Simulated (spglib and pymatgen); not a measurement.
Ho₃Ga₉Pt₂: orthorhombic, a = 4.2764 Å, b = 9.6031 Å, c = 12.4880 Å, α = 90.00°, β = 90.00°, γ = 90.00°.

### Question
Compute d for (-1 1 2) and (223) and their interplanar angle.

### Answer
d(-1 1 2) = 3.312 Å, d(223) = 1.768 Å, angle between normals 106.7°; both lie in the zone [-1 7 -4].

### Question
Give the spacings of the planes (3 -1 0) and (3 2 -1) and the angle between them.

### Answer
d(3 -1 0) = 1.410 Å, d(3 2 -1) = 1.358 Å, angle between normals 25.7°; both lie in the zone [139].

### Question
Give the spacings of the planes (321) and (3 -1 1) and the angle between them.

### Answer
d(321) = 1.358 Å, d(3 -1 1) = 1.401 Å, angle between normals 24.8°; both lie in the zone [1 0 -3].

The structure is the DFT-relaxed one (GGA, GGA+U or r2SCAN) of Materials Project entry mp-1104106. (spglib and pymatgen; tolerance 0.01 Å.)
